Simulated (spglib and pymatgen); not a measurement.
Total pair distribution g(r) of the ideal crystal, all pairs weighted alike, broadened by a Gaussian of σ = 0.08 Å:

```
r (Å) | g(r)
      1.1 |  0.00
      1.2 |  0.04
      1.3 | ###### 0.63
      1.4 | ########################## 2.70
      1.5 | ############################## 3.14
      1.6 | ########### 1.15
      1.7 | # 0.14
      1.8 |  0.00
      1.9 |  0.00
      2.0 |  0.00
      2.1 |  0.02
      2.2 | ### 0.30
      2.3 | ############## 1.44
      2.4 | ####################### 2.38
      2.5 | ################# 1.74
      2.6 | ########### 1.13
      2.7 | ######### 0.89
      2.8 | ######### 0.95
      2.9 | ########## 1.02
      3.0 | ############ 1.26
      3.1 | ############# 1.37
      3.2 | ############ 1.26
      3.3 | ########## 1.08
      3.4 | ####### 0.71
      3.5 | ##### 0.57
      3.6 | ##### 0.54
      3.7 | ###### 0.62
      3.8 | ######### 0.89
      3.9 | ########## 1.05
      4.0 | ######## 0.84
      4.1 | ####### 0.69
      4.2 | ######### 0.94
      4.3 | ############ 1.27
      4.4 | ############### 1.55
      4.5 | ############### 1.59
      4.6 | ######### 0.97
      4.7 | ####### 0.73
      4.8 | ######## 0.80
      4.9 | ######## 0.85
      5.0 | ########## 1.06
      5.1 | ############ 1.28
      5.2 | ############ 1.25
      5.3 | ########## 1.06
      5.4 | ######## 0.85
      5.5 | ######## 0.87
      5.6 | ######### 0.93
      5.7 | ########## 1.07
      5.8 | ########## 1.01
      5.9 | ####### 0.78
      6.0 | ####### 0.70
```

**Question.** Which structure gives this pair distribution?
A. FeBiO3, P4mm (No. 99), a = b = 3.7514 Å, c = 4.8798 Å, α = β = γ = 90.00°
B. HoBO3, R-3c, hexagonal axes (No. 167), a = b = 4.9852 Å, c = 16.7202 Å, α = β = 90.00°, γ = 120.00°
C. Bi(BO2)3, Pca2₁ (No. 29), a = 18.4453 Å, b = 4.4561 Å, c = 4.2855 Å, α = β = γ = 90.00°

**Answer.** C, Bi(BO2)3, Pca2₁ (No. 29), a = 18.4453 Å, b = 4.4561 Å, c = 4.2855 Å, α = β = γ = 90.00°

Other candidates: FeBiO3, DFT-relaxed, Materials Project mp-1069079; HoBO3, DFT-relaxed, Materials Project mp-754409.

Structure: Materials Project mp-554718, relaxed with DFT. (spglib and pymatgen; tolerance 0.01 Å.)
